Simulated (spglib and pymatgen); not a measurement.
**TeS₇Br₂: one structure**

```cif
data_Br8S28Te4
_chemical_formula_sum 'Te4 S28 Br8'
_space_group_name_H-M_alt 'Pnma'
_space_group_IT_number 62
_space_group_name_Hall '-P 2ac 2n'
_cell_length_a 9.82652
_cell_length_b 9.03503
_cell_length_c 13.53471
_cell_angle_alpha 90.000
_cell_angle_beta 90.000
_cell_angle_gamma 90.000
loop_
_space_group_symop_operation_xyz
  'x, y, z'
  '-x, -y, -z'
  '-x+1/2, -y, z+1/2'
  'x+1/2, y, -z+1/2'
  'x+1/2, -y+1/2, -z+1/2'
  '-x+1/2, y+1/2, z+1/2'
  '-x, y+1/2, -z'
  'x, -y+1/2, z'
loop_
_atom_site_label
_atom_site_type_symbol
_atom_site_symmetry_multiplicity
_atom_site_Wyckoff_symbol
_atom_site_fract_x
_atom_site_fract_y
_atom_site_fract_z
_atom_site_occupancy
Te1 Te 4 c 0.19847 0.75000 0.09516 1
S1 S 8 d 0.17434 0.03771 0.52076 1
S2 S 8 d 0.23907 0.02737 0.89433 1
S3 S 8 d 0.15353 0.06835 0.27884 1
S4 S 4 c 0.25636 0.25000 0.22780 1
Br1 Br 4 c 0.48958 0.25000 0.46142 1
Br2 Br 4 c 0.07405 0.25000 0.70796 1
```

### Question
Which lines does a powder of this crystal give with neutron radiation (λ = 1.5401 Å)?

### Answer
Simulated powder pattern, neutron, λ = 1.5401 Å (kinematic, ideal powder, no thermal factors, coherent scattering alone; the 30 strongest lines at most, above 1 %, up to 2θ = 90°):

```tsv
2θ (°)	I/Imax (%)	hkl
14.82	51	(111)
21.65	21	(103)
22.61	47	(121)
24.43	29	(212)
25.35	72	(122)
26.78	35	(220)
28.59	100	(213)
29.39	37	(123)
31.89	24	(312)
33.44	41	(223)
39.87	43	(040)
42.26	30	(116)
43.30	19	(324)
43.31	23	(305)
44.51	22	(315)
45.96	27	(135)
47.72	26	(430)
49.07	23	(334)
50.07	27	(424)+(316)
51.07	27	(521)
51.40	29	(136)
53.35	24	(335)
58.03	47	(253)
58.98	53	(128)
61.72	19	(622)
66.66	18	(624)
72.57	23	(642)
74.69	24	(518)
83.69	22	(637)
89.10	20	(375)
```

Coordinates from mp-1201162 of the Materials Project (computed, not measured). Analysis: spglib and pymatgen, 0.01 Å.
